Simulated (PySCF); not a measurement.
Gas-phase reaction: GeS + 4 F₂ ⇌ GeF₂ + SF₆

Energies from PySCF, thermal terms from the rigid-rotor harmonic-oscillator model, ideal gas at 1 bar. † marks an energy on the PBE0/def2-TZVP geometry and frequencies; other levels use their own. MP2 freezes the core. All species are closed-shell singlets. Ge: all electrons, no relativistic terms. MP2 isn't extrapolated to the basis-set limit.

| level | ΔH°(298 K), kJ |
|---|---|
| MP2/def2-TZVPP† | -1951 |
| PBE/def2-TZVP† | [?] |
| PBE0/def2-QZVP† | [?] |
| PBE0/def2-TZVP | -1868 |
| LDA/def2-TZVP† | -2015 |

Problem. Some entries are withheld; supply them.

Solution. 
- PBE/def2-TZVP†, ΔH°(298 K), kJ: -1765
- PBE0/def2-QZVP†, ΔH°(298 K), kJ: -1887
